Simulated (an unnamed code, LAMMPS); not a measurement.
# A vacancy of Ga at several sites of amorphous 32Ga2O3-68GeO2 (mol %) (69 atoms), part 3 of 3

Aim: make a vacancy of Ga at several sites of amorphous 32Ga2O3-68GeO2 (mol %) (69 atoms), relax each, and compare their energies.

unnamed code; Kohn-Sham DFT, LDA, PAW (set soft_1), plane waves.

The cell: 12 Ga, 13 Ge and 44 O. The quench rate of 20 K/ps is many orders above laboratory rates. The starting topology of bonds comes from the classical model. Only the Γ point is sampled, in a cell whose shortest periodic width is 10 Å.

So far. Step 8 (Vacancy of Ga, site Ga3): The relaxation converged after 24 steps, 2.53 eV below its start, with a largest force component of 0.047 eV/Å.

### 9. Vacancy of Ga, site Ga8

The site has 5 bonded neighbours (O5) at 1.95 Å on average. 

input.yaml

```yaml
crystal:
  lattice:
    - [10.3277, 0.0, 0.0]
    - [0.0, 10.3277, 0.0]
    - [0.0, 0.0, 10.3277]
  atoms:
    [... atom lines 1 to 4 left out ...]
    - { symbol: Ga, position: [0.33994, 0.89529, 0.6255] }
    - { symbol: Ga, position: [0.54469, 0.86209, 0.07305] }
    - { symbol: Ga, position: [0.24739, 0.95591, 0.37244] }
    - { symbol: Ga, position: [0.11154, 0.42963, 0.14757] }
    - { symbol: Ga, position: [0.08129, 0.87781, 0.12732] }
    - { symbol: Ga, position: [0.50907, 0.032, 0.33638] }
    - { symbol: Ga, position: [0.8331, 0.74608, 0.99029] }
    [... atom lines 12 to 68 left out ...]
magnetization:
  spin_polarized: true
kpoints:
  mp_grid: { grid: [1, 1, 1] }
hamiltonian:
  xc: lda
  pseudopotentials: { kind: paw, paw: { folder: soft_1 }, xc_functional: pbe }
scf:
  occupations: { method: fermi_dirac, width: 0.025 }
  lower_state_search: "off"
output:
  forces: true
  eigenvalues: true
relax:
  f_tol: 0.05
  max_steps: 90
```

Started as:

```bash
dft run input.yaml --threads 4 --pin off --max-ram 8192MiB --backend cpu --events-out ev --progress --plain --runs-dir out
```

Numbers of over 12 decimals in the logs are rounded to 6 here.

The program printed:

```text
[...]
Pseudopotentials: kind: paw
Pseudopotential: Ga, paw, valence charge 13, recommended cutoff 420 eV (normal), soft_1/Ga.paw
Pseudopotential: Ge, paw, valence charge 14, recommended cutoff 420 eV (normal), soft_1/Ge.paw
Pseudopotential: O, paw, valence charge 6, recommended cutoff 420 eV (normal), soft_1/O.paw
[... 3 lines on functional and potentials left out ...]
Crystal: 68 atoms, lattice volume = 1101.567 Å³
Basis set: ecut = 420 eV, 21559 PW (Γ)
Bands: 364, of which v1, the nominal top of the filled ones, is band 295 counted from 1 (294 counted from 0)
Symmetry: 1 space group operations
Space group: P1 (ITA 1), of the structure as read, at distance tolerance 1.0e-4 Å
Magnetic group: BNS 1.1 (UNI 1), of the structure as read, at distance tolerance 1.0e-4 Å
k-points: 1
[... 10 lines on functional and potentials left out ...]
Initial density: superposition of atomic densities (chi_scale 0.1, normalization cell, long waves kept (reshape's long-wave potential 0.89 eV rms))
Starting moments: Σ|m| = 3 μB on 5 of 68 sites
Initial wavefunctions: pseudopotential atomic-orbital guess
[...]
SCF iter   1: F=—  HF=-120024.603576 eV  |F-HF|=—  |Δ(HF+E_count)|=         —  Δρ=5.19e-2 (↑4.93e-2 ↓5.19e-2)  dr2=1.05e2  dr2_m=9.02e-1  M=1.000 μB ∫|m|=1.616 μB  β_m=0.30  ethr=3.10e-3  ⟨swp⟩=6.0  Hψ=2959  notcnv=0
preconditioner: auto → none  [metal: Δε(μ)=0.050 eV  Ē_g=19.988 eV  σ=0.025 eV  W_gap=0.46  n_scr=256 (ndim 8)  ℏωp=27.2 eV  f_vac=0.230  D(μ)=15.78/eV (n_scr^D=80)  sad-step TF]
SCF iter   2: F=—  HF=-120014.796890 eV  |F-HF|=—  |Δ(HF+E_count)|=    9.81e0  Δρ=4.32e-2 (↑3.25e-2 ↓4.32e-2)  dr2=5.63e1  dr2_m=1.57e0  M=2.919 μB ∫|m|=3.211 μB  β_m=0.30  ethr=3.10e-3  ⟨swp⟩=2.0  Hψ=1242  notcnv=0  defer=125
preconditioner: auto → Resta (q_TF=auto, 2.458 Å⁻¹)  ε∞=2.9  [insulator: Δε(μ)=0.100 eV  Ē_g=19.653 eV  σ=0.025 eV  W_gap=0.76  n_scr=256 (ndim 8)  ℏωp=27.2 eV  f_vac=0.231  D(μ)=10.02/eV (n_scr^D=32)  ε∞_Penn≈2.9]
spin=Collinear: Resta preconditioning applied to the charge; magnetization (m = ρ↑ − ρ↓) channel mixes plain (no charge-response kernel on spin).
SCF iter   3: F=—  HF=-120009.042204 eV  |F-HF|=—  |Δ(HF+E_count)|=    5.75e0  Δρ=3.57e-2 (↑2.63e-2 ↓3.57e-2)  dr2=4.89e1  dr2_m=1.23e0  M=1.005 μB ∫|m|=1.620 μB  β_m=0.30  ethr=3.10e-3  ⟨swp⟩=2.5  Hψ=1220  notcnv=0  defer=122
SCF iter   4: F=—  HF=-120002.393819 eV  |F-HF|=—  |Δ(HF+E_count)|=    6.65e0  Δρ=2.22e-2 (↑1.05e-2 ↓2.22e-2)  dr2=1.17e1  dr2_m=1.02e0  M=2.944 μB ∫|m|=3.193 μB  β_m=0.30  ethr=3.10e-3  ⟨swp⟩=2.5  Hψ=843  notcnv=0  defer=122
[...]
[... from here on, the SCF cycles and remarks between the steps are left out, and one step in 5 is shown ...]
relax step   2: F+E_penalty+E_count = -120000.93930217 eV  Δ(F+E_penalty+E_count) = -6.338e-1 eV  max|allowed force component| = 1.472e0 eV/Å  Δτ_max = 0.1943 Å  (16 SCF iters, dr2 threshold 1.00e-4 eV, accepted)
relax step   5: F+E_penalty+E_count = -120001.60329507 eV  Δ(F+E_penalty+E_count) = -5.517e-2 eV  max|allowed force component| = 1.967e-1 eV/Å  Δτ_max = 0.0749 Å  (16 SCF iters, dr2 threshold 1.44e-5 eV, accepted)
relax step  10: F+E_penalty+E_count = -120002.65205941 eV  Δ(F+E_penalty+E_count) = -3.512e-1 eV  max|allowed force component| = 8.181e-1 eV/Å  Δτ_max = 0.2000 Å  (13 SCF iters, dr2 threshold 1.00e-4 eV, accepted)
relax step  15: F+E_penalty+E_count = -120002.82278560 eV  Δ(F+E_penalty+E_count) = -1.777e-2 eV  max|allowed force component| = 9.087e-2 eV/Å  Δτ_max = 0.1000 Å  (16 SCF iters, accepted)
relax step  17: F+E_penalty+E_count = -120002.83519406 eV  Δ(F+E_penalty+E_count) = -4.667e-3 eV  max|allowed force component| = 7.844e-2 eV/Å  Δτ_max = 0.0267 Å  (13 SCF iters, dr2 threshold 5.68e-6 eV, accepted)
[...]
spin=Collinear: Resta preconditioning applied to the charge; magnetization (m = ρ↑ − ρ↓) channel mixes plain (no charge-response kernel on spin).
[...]
Step cancelled. What follows is not a result of the run: it is the report of the last solve that finished, which converged after 13 SCF iterations.
Magnetization: 3.0000 μB (296.0000 up, 293.0000 down)
Absolute magnetization: 3.3787 μB (∫|ρ↑−ρ↓|, with the PAW one-centre terms)
Spin contamination: 0.0112 ħ² per cell (⟨S²⟩ above its minimum at these occupations)
Per-site moments (μB) at R_I (Å): [(-0.00334909, 0.773821), (-0.000274986, 0.768558), (2.6574070443462116e-5, 0.756174), (0.000879541, 0.734627), (-0.000546207, 0.749162), [...]
Free energy (F): -120002.835194 eV
Harris-Foulkes:  -120002.835195 eV  (|F-HF|=7.96e-7)
Internal energy: -120002.807306 eV  (E = F + TS)
E sigma→0 (E₀):  -120002.821250 eV
Entropy (-TS):   -0.027888 eV (-0.410 meV/atom)
Fermi energy:    2.528295 eV
--- Per-component energies (eV) ---
[...]
Σ components = -120002.835194   (vs F -120002.835194, Δ=0.00e0)
--- Forces (eV/Å), atoms counted from 1 ---
  atom   1  Ga     0.01201348    -0.00405293    -0.02680720
  atom   2  Ga     0.01615389    -0.02986385    -0.01069341
  atom   3  Ga    -0.00373591     0.02961897     0.00013620
  atom   4  Ga    -0.01004289    -0.01408482    -0.03758085
[...]
atom  68  O     -0.00859026     0.01222006     0.00896100
  max |Σ_I F_I| component: 1.43e-4 eV/Å
--- Band table (eV) ---
  k-point 0 ↑: bands = ["-22.5790", "-22.5782", "-22.5584", "-22.3905", [... 348 levels ...], "11.3448", "11.4209", "11.4568", "11.4687", "11.6351", "11.6995", "11.7155", "11.8390", "11.9131", "11.9189", "11.9857", "12.0201"]
  k-point 0 ↓: bands = ["-22.5790", "-22.5783", "-22.5586", "-22.3907", [... 348 levels ...], "11.3626", "11.4413", "11.4697", "11.4912", "11.6531", "11.7267", "11.7377", "11.8556", "11.9310", "11.9402", "12.0054", "12.0367"]
End of that report.
Error: SIGTERM received: cancelled by the caller after 12 completed SCF iterations
```

It took 9.7 min on 4 threads of Arm Neoverse V1, shared host; peak memory 2.4 GiB.

The relaxation was stopped at its limit after 17 steps, 2.53 eV below its start, with a largest force component of 0.078 eV/Å.

### 10. The sites compared

All these cells hold the same atoms, so their energies can be compared with no chemical potential.

```
 site  neighbours  mean distance (Å)  atoms within 6 Å  energy over the best site (eV)  before relaxation (eV)  gain on relaxing (eV)  moment (μB)
  Ga2          O5               2.01                62                            0.00                    0.00                   3.35          3.0
Ga8 *          O5               1.95                50                            1.54                    0.73                   2.53            -
  Ga3          O4               1.87                55                            2.20                    1.39                   2.53          3.0
  Ga7          O5               1.94                59                            2.55                    1.63                   2.43          3.0
  Ga5          O4               1.85                58                            2.66                    1.00                   1.68          3.0
```

* The relaxation didn't finish, so this cell's energy would fall further, and differences against it can move either way. Neighbours are those of the relaxed host within 2.50 Å (O-Ga); other pairs aren't counted.

### 11. What came out

The cheapest site is Ga2 (5 neighbours, O5); the dearest, Ga5 (4 neighbours, O4), costs 2.7 eV more. By coordination the energies over the best site are 2.20 to 2.66 eV with 4 neighbours and 0.00 to 2.55 eV with 5 neighbours. Relaxation gains 1.7 to 3.3 eV and leaves the best site the same.

**Limits.** Defects are neutral and interact with their images. The reference ran with fixed occupations, but 5 of the 5 defect cells with fermi-dirac smearing of 0.025 eV, spin polarised. In a disordered cell the relaxation can also rearrange atoms far from the site. In the spin-polarised runs the search for a state of lower energy was switched off. Only 5 of the 12 Ga sites were tried; unless symmetry makes the others alike to these, a cheaper one may exist. A local or local or semilocal functional tends to spread out the unpaired spin of such defects. The pressure of -5.8 GPa shows the cell to be stretched for this functional.

The DFT runs together took 57 min of wall time.

[Logs are printed without paths, hosts, clocks, repeated set-up lines and the standing remarks that a program may print on its own settings, such as how far it seeks lower states.]

[Hosts, paths, dates, database ids (printed as entryN), source tags and the programs' standing remarks are cut or masked in the printed files.]
